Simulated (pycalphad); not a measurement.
Effect of Mn content in Ti-Mn

All values are pycalphad results on the COST 507 light-alloy database (1999) (1 atm), not direct measurements. The data set is of 1999 and partly superseded. Phase fractions are per mole of atoms.

```
alloy              liquidus (°C)  first solid  solidus (°C)              phases at 777 °C
-----------------  -------------  -----------  ------------  ----------------------------
Ti-22.4Mn (wt.%)            1403       BCC_A2          1263                   BCC_A2 1.00
Ti-43.55Mn (wt.%)           1202    BETA_TIMN          1182  ALPHA_TIMN 0.65, BCC_A2 0.35
Ti-63.55Mn (wt.%)            ___          ___           ___                           ___
```

**Question.** Complete the blanks.

**Answer.** 
- Ti-63.55Mn (wt.%), liquidus (°C): 1320
- Ti-63.55Mn (wt.%), first solid: LAVES_C14
- Ti-63.55Mn (wt.%), solidus (°C): 1248
- Ti-63.55Mn (wt.%), phases at 777 °C: LAVES_C14 0.78, ALPHA_TIMN 0.22

Database names, with the compositions (at.%) that they take in these runs: ALPHA_TIMN: Ti 50 Mn 50; BETA_TIMN: Mn 52 Ti 48; LAVES_C14: Mn 60-66 Ti 34-40. BCC_A2 is bcc.
